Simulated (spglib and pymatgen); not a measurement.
Simulated powder pattern, Co Kα, λ = 1.79026 Å (kinematic, ideal powder, no thermal factors, no anomalous dispersion; the 14 strongest lines at most, above 1 %, up to 2θ = 90°):

```csv
2θ (°),I/Imax (%)
21.32,32
24.45,13
37.37,14
42.24,43
44.79,97
45.16,100
48.70,26
50.11,36
53.73,15
57.65,16
70.74,18
72.59,22
78.75,27
79.69,28
```

Problem. Pick the candidate that matches the pattern.
(A) ZnO, P6₃mc (No. 186), a = b = 3.2373 Å, c = 5.2221 Å, α = β = 90.00°, γ = 120.00°
(B) ZnS, F-43m (No. 216), a = b = c = 5.3874 Å, α = β = γ = 90.00°
(C) CaZn2, P6₃/mmc (No. 194), a = b = 5.5883 Å, c = 8.6839 Å, α = β = 90.00°, γ = 120.00°
(D) Ca5Zn3, I4/mcm (No. 140), a = b = 7.8622 Å, c = 15.2647 Å, α = β = γ = 90.00°

Solution. C, CaZn2, P6₃/mmc (No. 194), a = b = 5.5883 Å, c = 8.6839 Å, α = β = 90.00°, γ = 120.00°

Other candidates: Ca5Zn3, DFT-relaxed, Materials Project mp-2786; ZnS, DFT-relaxed, Materials Project mp-10695; ZnO, DFT-relaxed, Materials Project mp-2133.

Structure: Materials Project mp-13364, relaxed with DFT. Worked out with spglib and pymatgen to 0.01 Å.
